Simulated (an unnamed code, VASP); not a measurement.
**TiGe in two plane-wave programs**

One calculation is typed for both programs; each brings its own data sets. How far apart do they land? The cell is generated by rule, not measured, and may not be a known phase. The cell is taken from a series of runs on this material, whose earlier steps may have relaxed, scaled, displaced or heated it; both programs get it as it stands.

Program: the unnamed code. Level of theory: plane waves, with VASP 6.6.1 beside it; PBE. Results are calculated unless marked as measured.

The structure was built from a prototype and need not be the compound's stable phase.

### Step 1. The structure

The structure is tetragonal, space group I-4 (No. 82). The conventional cell has a = 5.846 Å, b = 5.846 Å, c = 11.692 Å, α = 90.00°, β = 90.00°, γ = 90.00°. Ti has 4 Ge at 2.54 to 2.56 Å nearest. Ge has 4 Ti at 2.54 to 2.55 Å nearest. Nearest to Ge lie 4 Ti at 2.54 to 2.56 Å. Farther neighbours are not listed.

### Step 2. VASP: single point, PBE, pair 1

A single point takes one fixed geometry, so differences don't come from the geometry; what else differs is listed under the comparison.

Lines of VASP's logs that name or quote its potential files are left out.

File INCAR:

```
SYSTEM = TiGe
PREC = Accurate
ENCUT = 500
EDIFF = 1E-06
NELM = 120
ISMEAR = 0
SIGMA = 0.01
LREAL = .FALSE.
ALGO = Normal
GGA = PE
NBANDS = 64
LASPH = .TRUE.
LORBIT = 11
LWAVE = .FALSE.
LCHARG = .FALSE.
ISIF = 2
GGA_COMPAT = .FALSE.
KPAR = 2
```

File POSCAR:

```
TiGe
1.0
    0.0000000000      0.0000000000     -5.8461100778
    5.8461100778      0.0000000000      0.0000000000
    2.9230550389     -5.8461100778     -2.9230550389
Ti Ge
4 4
Direct
    0.5013698811      0.4655519319      0.0000000000
    0.9986301189      0.0344480681      0.0000000000
    0.2844480681      0.7513698811      0.5000000000
    0.7155519319      0.2486301189      0.5000000000
    0.6423766749      0.6423766749      0.2152466501
    0.1076233251      0.1076233251      0.2847533499
    0.3561840696      0.8561840696      0.7876318607
    0.8938159304      0.3938159304      0.7123681393
```

File KPOINTS:

```
Automatic mesh
0
Gamma
6 6 6
0 0 0
```

Potentials, in the order of the species: Ti_sv and Ge_d (PBE family, release 64).

Started as:

```bash
$ mpirun -np 2 vasp_std
```

Numbers of over 12 decimals in the logs are rounded to 6 here.

Log:

```text
[banner, memory and clock lines left out]
running    2 mpi-ranks, on    1 nodes
 distrk:  each k-point on    1 cores,    2 groups
 distr:  one band on    1 cores,    1 groups

 POSCAR found type information on POSCAR TiGe
 POSCAR found :  2 types and       8 ions
 LDA part: xc-table for (Slater+PW92), standard interpolation
 POSCAR, INCAR and KPOINTS ok, starting setup
 FFT: planning ... GRIDC
 FFT: planning ... GRID_SOFT
 FFT: planning ... GRID
 WAVECAR not read
 entering main loop
       N       E                     dE             d eps       ncg     rms          rms(c)
DAV:   1     0.139064638226E+04    0.13906E+04   -0.48158E+04  5608   0.332E+03
DAV:   2     0.229099264823E+03   -0.11615E+04   -0.11319E+04  4608   0.101E+03
DAV:   3    -0.148972220041E+02   -0.24400E+03   -0.23676E+03  5280   0.270E+02
DAV:   4    -0.537458464936E+02   -0.38849E+02   -0.38298E+02  6800   0.921E+01
DAV:   5    -0.573134339839E+02   -0.35676E+01   -0.35593E+01  6616   0.257E+01    0.209E+01
DAV:   6    -0.488659323327E+02    0.84475E+01   -0.14406E+02  6104   0.456E+01    0.144E+01
DAV:   7    -0.462254743866E+02    0.26405E+01   -0.44436E+01  5912   0.265E+01    0.462E+00
DAV:   8    -0.460572229342E+02    0.16825E+00   -0.26335E+00  5904   0.669E+00    0.203E+00
DAV:   9    -0.461732059647E+02   -0.11598E+00   -0.89968E-01  6440   0.280E+00    0.195E+00
DAV:  10    -0.461123939342E+02    0.60812E-01   -0.67995E-01  5944   0.282E+00    0.394E-01
DAV:  11    -0.461108422650E+02    0.15517E-02   -0.51283E-02  5968   0.107E+00    0.133E-01
DAV:  12    -0.461104061197E+02    0.43615E-03   -0.26839E-03  6992   0.258E-01    0.336E-02
DAV:  13    -0.461104327193E+02   -0.26600E-04   -0.57820E-04  6680   0.101E-01    0.352E-02
DAV:  14    -0.461104137454E+02    0.18974E-04   -0.16474E-04  6144   0.780E-02    0.511E-03
DAV:  15    -0.461104167978E+02   -0.30523E-05   -0.10477E-05  4816   0.313E-02    0.600E-03
DAV:  16    -0.461104164976E+02    0.30016E-06   -0.36463E-06  4208   0.169E-02
   1 F= -.46110416E+02 E0= -.46110356E+02  d E =-.120335E-03
```

OUTCAR, selected parts (step 2):

```text
ion  position               nearest neighbor table
   1  0.501  0.466  0.000-   5 2.54   7 2.54   6 2.55   8 2.56
   2  0.999  0.034  0.000-   5 2.54   7 2.54   6 2.55   8 2.56
   3  0.284  0.751  0.500-   6 2.54   8 2.54   5 2.55   7 2.56
   4  0.716  0.249  0.500-   6 2.54   8 2.54   5 2.55   7 2.56
   5  0.642  0.642  0.215-   1 2.54   2 2.54   4 2.55   3 2.55
   6  0.108  0.108  0.285-   3 2.54   4 2.54   1 2.55   2 2.55
   7  0.356  0.856  0.788-   1 2.54   2 2.54   3 2.56   4 2.56
   8  0.894  0.394  0.712-   3 2.54   4 2.54   2 2.56   1 2.56

  LATTYP: Found a body centered tetragonal cell.
 ALAT       =     5.8461100778
 C/A-ratio  =     2.0000000000

 Subroutine GETGRP returns: Found  4 space group operations
 (whereof  1 operations were pure point group operations)

The static configuration has the point symmetry C_1 .
 The point group associated with its full space group is S_4 .

 Found     36 irreducible k-points:

   k-points           NKPTS =     36   k-points in BZ     NKDIM =     36   number of bands    NBANDS=     64

   dimension x,y,z NGX =    48 NGY =   48 NGZ =   54
   dimension x,y,z NGXF=    96 NGYF=   96 NGZF=  108

   ENCUT  =  500.0 eV  36.75 Ry    6.06 a.u.  10.66 10.66 13.05*2*pi/ulx,y,z

   NELECT =     104.0000    total number of electrons

 k-points in reciprocal lattice and weights: Automatic mesh
   0.00000000  0.00000000  0.00000000       0.005
   0.16666667  0.00000000  0.00000000       0.037
   0.33333333  0.00000000  0.00000000       0.037
   0.50000000  0.00000000  0.00000000       0.019
   0.16666667  0.16666667  0.00000000       0.037
   0.33333333  0.16666667  0.00000000       0.037
  -0.16666667 -0.33333333  0.00000000       0.037
   0.50000000  0.16666667  0.00000000       0.037
  -0.16666667  0.50000000  0.00000000       0.037
[...]
-0.16666667 -0.16666667  0.33333333       0.019
   0.00000000  0.00000000  0.50000000       0.005

 average (electrostatic) potential at core
       1 -77.3995       2 -77.3995       3 -77.3995       4 -77.3995       5 -73.9757
       6 -73.9757       7 -73.9769       8 -73.9769

 E-fermi :   3.8107

 k-point     1 :       0.0000    0.0000    0.0000
  band No.  band energies     occupation
    ...
     49       3.3228      2.00000
     50       3.4538      2.00000
     51       3.4557      2.00000
     52       3.4557      2.00000
     53       3.8037      1.67916
     54       3.8675      0.00000
     55       4.1521      0.00000
     56       4.7922      0.00000
     57       4.7954      0.00000
     58       4.9156      0.00000
    ...

 k-point     2 :       0.1667    0.0000    0.0000
  band No.  band energies     occupation
    ...
     48       2.9447      2.00000
     49       3.2138      2.00000
     50       3.2219      2.00000
     51       3.4141      2.00000
     52       3.7263      2.00000
     53       3.8941      0.00000
     54       4.0465      0.00000
     55       4.2318      0.00000
     56       4.6786      0.00000
     57       4.7755      0.00000
    ...

 k-point     3 :       0.3333    0.0000    0.0000
  band No.  band energies     occupation
    ...
     48       2.9485      2.00000
     49       3.0234      2.00000
     50       3.1797      2.00000
     51       3.3486      2.00000
     52       3.7383      2.00000
     53       4.0779      0.00000
     54       4.3009      0.00000
     55       4.3463      0.00000
     56       4.6571      0.00000
     57       4.7449      0.00000
    ...

  Total       -1.9974282     -1.3754185     -1.9974282      0.0000000      0.0000000     -0.0000001
  in kB      -16.0169856    -11.0292121    -16.0169856      0.0000000      0.0000000     -0.0000010
  external PRESSURE =     -14.3543945 kB  Pullay stress =       0.0000000 kB

  energy-cutoff  :      500.00
  volume of cell :      199.80
      direct lattice vectors                 reciprocal lattice vectors
     0.000000000  0.000000000 -5.846110078     0.000000000  0.085526956 -0.171053912
     5.846110078  0.000000000  0.000000000     0.171053912  0.085526956  0.000000000
     2.923055039 -5.846110078 -2.923055039     0.000000000 -0.171053912  0.000000000

 POSITION                                       TOTAL-FORCE (eV/Angst)
 -----------------------------------------------------------------------------------
      2.72167      0.00000     -2.93106        -0.157347      0.005216     -0.001097
      0.20139      0.00000     -5.83810         0.157347      0.005216      0.001097
      5.85412     -2.92306     -3.12444         0.001097     -0.005216     -0.157347
      2.91505     -2.92306     -5.64472        -0.001097     -0.005216      0.157347
      4.38458     -1.25836     -4.38458         0.000000      0.075269      0.000000
      1.46153     -1.66470     -1.46153         0.000000     -0.075269      0.000000
      7.30764     -4.60458     -4.38458         0.000000     -0.081545     -0.000000
      4.38458     -4.16458     -7.30764        -0.000000      0.081545      0.000000
 -----------------------------------------------------------------------------------
    total drift:                                0.000012      0.000008     -0.000015

  FREE ENERGIE OF THE ION-ELECTRON SYSTEM (eV)
  ---------------------------------------------------
  free  energy   TOTEN  =       -46.1104164976 eV

  energy  without entropy=      -46.1102961630  energy(sigma->0) =      -46.11035633

 total charge
# of ion       s       p       d       tot
------------------------------------------
    1        2.193   6.078   1.868  10.139
    2        2.193   6.078   1.868  10.139
    3        2.193   6.078   1.868  10.139
    4        2.193   6.078   1.868  10.139
    5        1.176   1.337   9.971  12.484
    6        1.176   1.337   9.971  12.484
    7        1.176   1.335   9.971  12.483
    8        1.176   1.335   9.971  12.483
--------------------------------------------------
tot         13.476  29.656  47.358  90.490

[... 3 further parts left out ...]
```

The run ends at a pressure of -1.44 GPa, with forces up to 0.16 eV/Å.

### Step 3. The unnamed code: single point, PBE, pair 1

The unnamed code runs on its default PAW (the set named soft_2) files.

The same cell, functional, mesh and smearing now go to the unnamed code, which takes its cutoff from its data sets.

File input.yaml:

```yaml
crystal:
  lattice:
    - [0.0, 0.0, -5.8461100778]
    - [5.8461100778, 0.0, 0.0]
    - [2.9230550389, -5.8461100778, -2.9230550389]
  atoms:
    - { symbol: Ti, position: [0.5013698811, 0.4655519319, 0.0] }
    - { symbol: Ti, position: [-0.0013698811, 0.0344480681, 0.0] }
    - { symbol: Ti, position: [0.2844480681, 0.7513698811, 0.5] }
    - { symbol: Ti, position: [0.7155519319, 0.2486301189, 0.5] }
    - { symbol: Ge, position: [0.642376675, 0.642376675, 0.2152466501] }
    - { symbol: Ge, position: [0.107623325, 0.107623325, 0.2847533499] }
    - { symbol: Ge, position: [0.3561840697, 0.8561840697, 0.7876318607] }
    - { symbol: Ge, position: [0.8938159303, 0.3938159303, 0.7123681393] }
kpoints:
  mp_grid: { grid: [6, 6, 6] }
hamiltonian:
  xc: pbe
scf:
  occupations: { method: gaussian, width: 0.01 }
output:
  forces: true
  stress: true
  eigenvalues: true
```

Started as:

```bash
$ dft run input.yaml --threads 4 --pin off --max-ram 7168MiB --backend cpu --events-out ev --progress --plain --runs-dir out
```

Log:

```text
Engine: dft, aarch64-unknown-linux-gnu
Pseudopotentials: kind: paw
Pseudopotential: Ti, paw, valence charge 12, recommended cutoff 420 eV (normal), Ti.paw
Pseudopotential: Ge, paw, valence charge 14, recommended cutoff 420 eV (normal), Ge.paw
Functional definition: PBE
  parameter kappa = 0.804
  parameter beta = 0.066725
  exchange = pbe_x(kappa = kappa, mu = beta*pi^2/3)
  correlation = pbe_c(beta = beta)
Crystal: 8 atoms, lattice volume = 199.803 Å³
Basis set: ecut = 420 eV, 3907 PW (Γ), exchange–correlation on 80×80×96 points (8 copies of the dense FFT grid, shifted against one another)
Bands: 63, of which v1, the nominal top of the filled ones, is band 52 counted from 1 (51 counted from 0)
Symmetry: 4 space group operations
Space group: I-4 (ITA 82), of the structure as read, at distance tolerance 5.8e-5 Å
k-points: 36 of 216 (time reversal used)
Non-local potential: Ti, projectors of the file, l = 0: 3, l = 1: 2, l = 2: 3, l = 3: 1
Non-local potential: Ge, projectors of the file, l = 0: 2, l = 1: 2, l = 2: 3, l = 3: 1
PAW form: soft (Blöchl's): semilocal exchange-correlation on the pseudo side does not see the compensation charge
PAW one-centre angular grid: Ti, 590 points (default); XC on 64 Gauss nodes
PAW one-centre angular grid: Ge, 590 points (default); XC on 64 Gauss nodes
Initial density: superposition of atomic densities (neutral atoms: chi_scale 0, normalization atom), corrected by the library's trained network
Initial wavefunctions: pseudopotential atomic-orbital guess
Functional: x = pbe(κ = 0.804, μ = 0.219515), c = pbe(β = 0.066725)
SCF iter   1: F=—  HF=-27175.324844 eV  |F-HF|=—  |Δ(HF+E_count)|=         —  Δρ=6.13e-3  dr2=1.27e-1  ethr=1.77e-3  ⟨swp⟩=6.0  Hψ=8811  notcnv=0  defer=1
preconditioner: auto → Kerker (q_TF=auto, 2.447 Å⁻¹)  [metal: Δε(μ)=0.011 eV  Ē_g=3.926 eV  σ=0.010 eV  W_gap=0.46  n_scr=44 (ndim 8)  ℏωp=14.9 eV  f_vac=0.002  D(μ)=1.96/eV (n_scr^D=10)]
SCF iter   2: F=—  HF=-27175.310775 eV  |F-HF|=—  |Δ(HF+E_count)|=   1.41e-2  Δρ=2.79e-3  dr2=2.74e-2  ethr=1.22e-4  ⟨swp⟩=2.0  Hψ=2915  notcnv=0  defer=106
SCF iter   3: F=—  HF=-27175.307452 eV  |F-HF|=—  |Δ(HF+E_count)|=   3.32e-3  Δρ=9.61e-4  dr2=3.91e-3  ethr=2.64e-5  ⟨swp⟩=2.1  Hψ=2877  notcnv=0  defer=106
SCF iter   4: F=—  HF=-27175.307004 eV  |F-HF|=—  |Δ(HF+E_count)|=   4.48e-4  Δρ=3.69e-4  dr2=4.31e-4  ethr=3.76e-6  ⟨swp⟩=2.0  Hψ=3748  notcnv=0  defer=106
SCF iter   5: F=—  HF=-27175.306887 eV  |F-HF|=—  |Δ(HF+E_count)|=   1.17e-4  Δρ=1.82e-4  dr2=1.10e-4  ethr=4.15e-7  ⟨swp⟩=2.0  Hψ=3255  notcnv=0  defer=70
automatic band count: iteration 5 solves 62 bands in place of 63: the levels show a gap, and the empty bands left out lie too high to hold charge; the band table lists the bands solved (type scf.n_extra_bands for more)
SCF iter   6: F=—  HF=-27175.306903 eV  |F-HF|=—  |Δ(HF+E_count)|=   1.53e-5  Δρ=7.62e-5  dr2=1.35e-5  ethr=1.06e-7  ⟨swp⟩=2.0  Hψ=3316  notcnv=0  defer=70
SCF iter   7: F=—  HF=-27175.306952 eV  |F-HF|=—  |Δ(HF+E_count)|=   4.98e-5  Δρ=1.99e-5  dr2=1.08e-6  ethr=1.30e-8  ⟨swp⟩=2.0  Hψ=2646  notcnv=0  defer=70
SCF iter   8: F=—  HF=-27175.306953 eV  |F-HF|=—  |Δ(HF+E_count)|=   5.52e-7  Δρ=6.43e-6  dr2=1.07e-7  ethr=1.04e-9  ⟨swp⟩=2.0  Hψ=2739  notcnv=0  defer=70
SCF iter   9: F=-27175.306953 eV  HF=-27175.306953 eV  |F-HF|=7.07e-9  |Δ(HF+E_count)|=   6.43e-8  Δρ=2.72e-6  dr2=2.69e-8  ethr=9.62e-11  ⟨swp⟩=7.7  Hψ=7383  notcnv=0
SCF 1 converged in 9 iterations: F = -27175.306953 eV  dr2 = 2.69e-8
  greatest PAW one-centre occupation: 0.999 electrons in one spin orbital (limit 2), on the Ti atom at site 0 (counted from 0), in its partial waves of l = 0
SCF converged after 9 iterations
Free energy (F): -27175.306953 eV
Harris-Foulkes:  -27175.306953 eV  (|F-HF|=7.07e-9)
Internal energy: -27175.306838 eV  (E = F + TS)
E sigma→0 (E₀):  -27175.306896 eV
Entropy (-TS):   -0.000115 eV (-0.014 meV/atom)
Fermi energy:    7.175576 eV
--- Per-component energies (eV) ---
  E_band       = -1526.874286
  E_kinetic    = 1524.440025
  E_local      = -14736.784953  (includes V_loc(G=0)·N_el)
  E_nonlocal   = 1706.558046
  E_hartree    = 6321.909359
  E_xc         = -686.317615
  E_vxc        = -737.924719  (∫ρ·V_xc dr)
  E_paw        = -12265.061560  (= ΣΔE_a)
  E_vpaw       = -1926.991633  (= ΣTr[D̂ρ^β])
  E_aug_tail   = 0.001637  (compensation charges beyond the density's cutoff)
  E_ewald      = -9040.051779
  E_smearing   = -0.000115  (= −TS)
  E_closure    = -0.000000  (closes the sum)
  Σ components = -27175.306953   (vs F -27175.306953, Δ=0.00e0)
--- Forces (eV/Å), atoms counted from 1 ---
  atom   1  Ti    -0.15809350     0.00524184    -0.00116051
  atom   2  Ti     0.15809350     0.00524184     0.00116051
  atom   3  Ti     0.00116051    -0.00524184    -0.15809350
  atom   4  Ti    -0.00116051    -0.00524184     0.15809350
  atom   5  Ge    -0.00000000     0.07287585    -0.00000000
  atom   6  Ge    -0.00000000    -0.07287585    -0.00000000
  atom   7  Ge    -0.00000000    -0.07987564    -0.00000000
  atom   8  Ge     0.00000000     0.07987564    -0.00000000
  max |Σ_I F_I| component: 5.42e-18 eV/Å
--- Stress (GPa, compression-positive) ---
       -1.574078       0.000000      -0.000000
        0.000000      -1.079153       0.000000
        0.000000       0.000000      -1.574078
  P = ⅓ Tr σ = -1.4091 GPa (-14.091 kbar)
--- Band table (eV; the first three rows and the last of 36) ---
  k-point 0: bands = [... 48 lower, 6.6861, 6.8171, 6.8203, 6.8203, 7.1683, 7.2333, 7.5175, 8.1598, ... 6 higher]
  k-point 1: bands = [... 48 lower, 6.7371, 6.8308, 6.8308, 6.8696, 7.1627, 7.2326, 7.5136, 8.0990, ... 6 higher]
  k-point 2: bands = [... 48 lower, 6.8571, 6.9677, 7.1554, 7.1858, 7.1858, 7.2169, 7.5662, 7.9333, ... 6 higher]
  k-point 35: bands = [... 48 lower, 6.4374, 6.4481, 6.6189, 6.6196, 7.9957, 8.0028, 8.1534, 8.1671, ... 6 higher]
```

Run time: 18 s. Hardware: 4 threads of Arm Neoverse N1, shared host.

The run ends at a pressure of -1.41 GPa, with forces up to 0.16 eV/Å.

### Step 4. Side by side

Known differences besides the potentials themselves: the cutoff is 420 eV in the unnamed code and 500 eV in VASP. Total energies have different zeros and are not compared.

The two programs side by side:

| quantity | unnamed code | VASP | difference |
| --- | --- | --- | --- |
| pressure (GPa) | -1.41 | -1.44 | +0.03 |

Forces (eV/Å; atoms numbered as in POSCAR):

| atom | unnamed code x, y, z | VASP x, y, z |
| --- | --- | --- |
| Ti1 | -0.158, 0.005, -0.001 | -0.157, 0.005, -0.001 |
| Ti2 | 0.158, 0.005, 0.001 | 0.157, 0.005, 0.001 |
| Ti3 | 0.001, -0.005, -0.158 | 0.001, -0.005, -0.157 |
| Ti4 | -0.001, -0.005, 0.158 | -0.001, -0.005, 0.157 |
| Ge5 | 0.000, 0.073, 0.000 | 0.000, 0.075, 0.000 |
| Ge6 | 0.000, -0.073, 0.000 | 0.000, -0.075, 0.000 |
| Ge7 | 0.000, -0.080, 0.000 | 0.000, -0.082, 0.000 |
| Ge8 | 0.000, 0.080, 0.000 | 0.000, 0.082, 0.000 |

The forces differ by 0.9 meV/Å r.m.s., which is 1.3 % of the r.m.s. force of 0.072 eV/Å (both taken over all components).

### Step 5. VASP: single point, PBE, pair 2

A single point takes one fixed geometry, so differences don't come from the geometry; what else differs is listed under the comparison.

INCAR is that of step 2.

File POSCAR:

```
TiGe
1.0
    0.0000000000      0.0000000000     -5.8461100778
    5.8461100778      0.0000000000      0.0000000000
    2.9230550389     -5.8461100778     -2.9230550389
Ti Ge
4 4
Direct
    0.5019925544      0.4498937191      0.0000000000
    0.9980074456      0.0501062809      0.0000000000
    0.3001062809      0.7519925544      0.5000000000
    0.6998937191      0.2480074456      0.5000000000
    0.6502751636      0.6502751636      0.1994496728
    0.0997248364      0.0997248364      0.3005503272
    0.3476313740      0.8476313740      0.8047372519
    0.9023686260      0.4023686260      0.6952627481
```

KPOINTS is that of step 2.

Started as:

```bash
$ mpirun -np 2 vasp_std
```

Log:

```text
[... set-up lines as in an earlier step ...]
 entering main loop
       N       E                     dE             d eps       ncg     rms          rms(c)
DAV:   1     0.138436797488E+04    0.13844E+04   -0.48114E+04  5616   0.331E+03
DAV:   2     0.228380485548E+03   -0.11560E+04   -0.11265E+04  4608   0.999E+02
DAV:   3    -0.148168038835E+02   -0.24320E+03   -0.23608E+03  5280   0.268E+02
DAV:   4    -0.537016027389E+02   -0.38885E+02   -0.38431E+02  6832   0.919E+01
[...]
DAV:  14    -0.462328571681E+02    0.47298E-05   -0.71078E-05  6456   0.503E-02    0.520E-03
DAV:  15    -0.462328595849E+02   -0.24168E-05   -0.12971E-05  4592   0.242E-02    0.713E-03
DAV:  16    -0.462328590470E+02    0.53785E-06   -0.59123E-06  4320   0.160E-02
   1 F= -.46232859E+02 E0= -.46232615E+02  d E =-.488546E-03
```

OUTCAR, selected parts (step 5):

```text
  Total       -3.8979530     -2.9453754     -3.8979530      0.0000000     -0.0000000     -0.0000002
  in kB      -31.2569224    -23.6183890    -31.2569224      0.0000000     -0.0000000     -0.0000013
  external PRESSURE =     -28.7107446 kB  Pullay stress =       0.0000000 kB

 POSITION                                       TOTAL-FORCE (eV/Angst)
 -----------------------------------------------------------------------------------
      2.63013      0.00000     -2.93470        -0.305817      0.018491      0.010111
      0.29293      0.00000     -5.83446         0.305817      0.018491     -0.010111
      5.85776     -2.92306     -3.21598        -0.010111     -0.018491     -0.305817
      2.91141     -2.92306     -5.55318         0.010111     -0.018491      0.305817
      4.38458     -1.16600     -4.38458        -0.000000      0.124847     -0.000000
      1.46153     -1.75705     -1.46153        -0.000000     -0.124847     -0.000000
      7.30764     -4.70458     -4.38458        -0.000000     -0.122446     -0.000000
      4.38458     -4.06458     -7.30764        -0.000000      0.122446     -0.000000
 -----------------------------------------------------------------------------------
    total drift:                                0.000020      0.000004     -0.000025

  FREE ENERGIE OF THE ION-ELECTRON SYSTEM (eV)
  ---------------------------------------------------
  free  energy   TOTEN  =       -46.2328590470 eV

  energy  without entropy=      -46.2323705013  energy(sigma->0) =      -46.23261477

[... 2 parts as in an earlier step ...]

[... 1 further part left out ...]
[key lines of the parts left out:]
E-fermi :   3.8871
```

The run ends at a pressure of -2.87 GPa, with forces up to 0.31 eV/Å.

(Continued in part 2 of 2.)

[Lines on the potential files, build, host, timing and source positions are cut from VASP's logs without a mark.]

[Logs are printed without paths, hosts, clocks, repeated set-up lines and the standing remarks that a program may print on its own settings, such as how far it seeks lower states.]

[Hosts, paths, dates, database ids (printed as entryN), source tags and the programs' standing remarks are cut or masked in the printed files.]

[VASP runs that did not converge can be left out without a line of their own.]
